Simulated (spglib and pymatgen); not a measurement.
# Rb3BiO3: a form to analyse

Space group P2₁3 (No. 198); a = b = c = 8.789 Å, α = β = γ = 90.00°

```tsv
atom	site	symmetry	x	y	z
Rb	4a	.3.	0.2865	0.2865	0.2865
Rb	4a	.3.	0.7914	0.7914	0.7914
Rb	4a	.3.	0.0248	0.0248	0.0248
Bi	4a	.3.	0.5167	0.5167	0.5167
O	12b	1	0.0046	0.2150	0.4393
```

Q: List the spots of the zero-order Laue zone for the beam along [1 -1 0].

A: one of each Friedel pair, out to 0.50 1/Å (kinematic intensities, thin crystal, no double diffraction; above 0.5 % of the strongest):

| hkl | g (1/Å) | d (Å) | I (%) |
|---|---|---|---|
| 110 | 0.161 | 6.215 | 1.4 |
| 111 | 0.197 | 5.074 | 5.3 |
| 1 1 -1 | 0.197 | 5.074 | 5.3 |
| 002 | 0.228 | 4.394 | 9.0 |
| 112 | 0.279 | 3.588 | 1.3 |
| 1 1 -2 | 0.279 | 3.588 | 1.3 |
| 220 | 0.322 | 3.107 | 100 |
| 113 | 0.377 | 2.650 | 2.1 |
| 1 1 -3 | 0.377 | 2.650 | 2.1 |
| 222 | 0.394 | 2.537 | 1.2 |
| 2 2 -2 | 0.394 | 2.537 | 1.2 |
| 004 | 0.455 | 2.197 | 65 |
| 114 | 0.483 | 2.072 | 1.2 |
| 1 1 -4 | 0.483 | 2.072 | 1.2 |
| 331 | 0.496 | 2.016 | 0.8 |
| 3 3 -1 | 0.496 | 2.016 | 0.8 |

Structure: Materials Project mp-29525, relaxed with DFT. By spglib and pymatgen, symprec 0.01 Å.
